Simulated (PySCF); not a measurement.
Gas-phase reaction: 2 GaBr + 3 I₂ ⇌ 2 GaI₃ + Br₂

Method: PySCF energies plus ideal-gas RRHO corrections (1 bar). † marks an energy on the PBE0/def2-TZVP geometry and frequencies; other levels use their own. All species are closed-shell singlets. I: scalar-relativistic def2 core potential, no spin-orbit coupling. Br, Ga: all electrons, no relativistic terms.

```json
[
 {"level": "BLYP/def2-TZVP†", "ΔH°(298 K), kJ": "-268"},
 {"level": "M06-2X/def2-TZVP†", "ΔH°(298 K), kJ": "-428"},
 {"level": "PBE/def2-SVP", "ΔH°(298 K), kJ": "…"},
 {"level": "PBE0/def2-QZVP†", "ΔH°(298 K), kJ": "-384"},
 {"level": "r2SCAN/def2-TZVP†", "ΔH°(298 K), kJ": "…"}
]
```

Fill in the missing entries.


- PBE/def2-SVP, ΔH°(298 K), kJ: -379
- r2SCAN/def2-TZVP†, ΔH°(298 K), kJ: -423
